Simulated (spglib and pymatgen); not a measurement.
Space group C2 (No. 5); a = 9.3313 Å, b = 4.7927 Å, c = 4.9267 Å, α = γ = 90.00°, β = 119.19°

| atom | site | symmetry | x | y | z |
|---|---|---|---|---|---|
| Os | 2b | 2 | 0.5000 | 0.5004 | 0.5000 |
| O | 4c | 1 | 0.3713 | 0.2915 | 0.5704 |
| O | 4c | 1 | 0.1137 | 0.2081 | 0.8198 |

**Question.** Do the factor-group analysis of the Γ-point phonons.

**Answer.** Point group 2, 5 atoms in the primitive cell, 15 modes. Γ = 7A + 8B. Acoustic: A + 2B. IR active: 6A + 6B. Raman active: 6A + 6B. Silent: none. (Labels as in phonopy's character tables, standard setting.)

The structure is the DFT-relaxed one (GGA, GGA+U or r2SCAN) of Materials Project entry mp-551905. By spglib and pymatgen, symprec 0.01 Å.
